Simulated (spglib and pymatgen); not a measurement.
```
CELL_PARAMETERS angstrom
      4.01248     0.00000     0.00000
     -2.00624     3.47491     0.00000
      0.00000     0.00000     4.08457
ATOMIC_POSITIONS crystal
  Ce 0.66667 0.33333 0.00000
  Si 0.33333 0.66667 0.50000
  Ni 0.00000 0.00000 0.50000
```

### Question
Give the reciprocal lattice vectors (with 2π) and the volume of the Brillouin zone.

### Answer
rows in 1/Å:
```
1.5659  0.9041  0.0000
0.0000  1.8082  0.0000
0.0000  0.0000  1.5383
```

Zone volume 4.355 Å⁻³.

### Question
How many irreducible k-points remain of a Γ-centred 18×18×12 mesh, with time reversal?

### Answer
259 of 3888.

### Question
Give a standard band path and its points in this reciprocal basis.

### Answer
This is not unique; one that fits is the path of Hinuma et al. (seekpath, lattice type hP2): Γ–M, M–K, K–Γ, Γ–A, A–L, L–H, H–A, L–M, H–K.

```csv
point,k1,k2,k3
Γ,0.0000,0.0000,0.0000
M,0.5000,0.0000,0.0000
K,0.3333,0.3333,0.0000
A,0.0000,0.0000,0.5000
L,0.5000,0.0000,0.5000
H,0.3333,0.3333,0.5000
```

The structure is the DFT-relaxed one (GGA, GGA+U or r2SCAN) of Materials Project entry mp-1226524. (spglib and pymatgen; tolerance 0.01 Å.)
